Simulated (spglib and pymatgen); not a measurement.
## LaAlNi: one structure

Space group Pnma (No. 62); a = 7.160 Å, b = 4.196 Å, c = 15.881 Å, α = β = γ = 90.00°

```
atom  site  symmetry       x       y       z
----  ----  --------  ------  ------  ------
La      4c       .m.  0.1443  0.2500  0.9387
La      4c       .m.  0.0119  0.2500  0.7230
Al      4c       .m.  0.1732  0.2500  0.1449
Al      4c       .m.  0.0090  0.2500  0.4405
Ni      4c       .m.  0.2003  0.2500  0.5728
Ni      4c       .m.  0.2697  0.2500  0.3200
```

List the strongest reflections for Mo Kα radiation (λ = 0.71073 Å).

Simulated powder pattern, Mo Kα, λ = 0.71073 Å (kinematic, ideal powder, no thermal factors, no anomalous dispersion; the 30 strongest lines at most, above 1 %, up to 2θ = 45°):

```csv
2θ (°),d (Å),I/Imax (%),hkl
7.66,5.318,14,(102)
9.58,4.257,15,(103)
10.05,4.057,48,(011)
11.68,3.493,16,(201)
12.50,3.264,27,(202)
13.66,2.988,18,(113)
13.76,2.966,24,(203)
14.06,2.903,16,(105)
15.00,2.723,50,(210)
15.22,2.684,59,(211)
15.27,2.675,86,(114)
15.36,2.659,25,(204)
15.43,2.647,16,(006)
15.86,2.576,24,(212)
16.13,2.532,97,(015)
16.88,2.422,100,(213)
17.20,2.376,27,(205)
17.32,2.360,17,(301)
19.51,2.098,65,(020)
20.01,2.046,18,(304)
20.62,1.985,15,(008)
21.58,1.898,17,(216)
23.48,1.746,16,(402)
24.96,1.644,18,(307)+(026)
25.14,1.633,18,(316)
26.12,1.573,16,(225)
26.13,1.572,24,(413)
30.71,1.342,15,(422)
32.63,1.265,14,(233)
39.61,1.049,15,(527)+(040)
```

Structure: Materials Project mp-1211364, relaxed with DFT. By spglib and pymatgen, symprec 0.01 Å.
